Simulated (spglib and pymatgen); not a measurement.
TbMgAg in P-62m

Space group P-62m (No. 189); a = 7.692 Å, b = 7.692 Å, c = 4.114 Å, α = 90.00°, β = 90.00°, γ = 120.00°

```
atom  site  symmetry       x       y       z
----  ----  --------  ------  ------  ------
Tb      3f       m2m  0.0000  0.5857  0.0000
Mg      3g       m2m  0.7565  0.7565  0.5000
Ag      2d      -6..  0.3333  0.6667  0.5000
Ag      1a      -62m  0.0000  0.0000  0.0000
```

Problem. Generate every atomic position in the conventional cell.

Solution. 9 atoms, in fractional coordinates:

```tsv
atom	x	y	z
Tb	0.0000	0.5857	0.0000
Tb	0.4143	0.4143	0.0000
Tb	0.5857	0.0000	0.0000
Mg	0.0000	0.2435	0.5000
Mg	0.2435	0.0000	0.5000
Mg	0.7565	0.7565	0.5000
Ag	0.3333	0.6667	0.5000
Ag	0.6667	0.3333	0.5000
Ag	0.0000	0.0000	0.0000
```

Coordinates from mp-1205829 of the Materials Project (computed, not measured). Analysis: spglib and pymatgen, 0.01 Å.
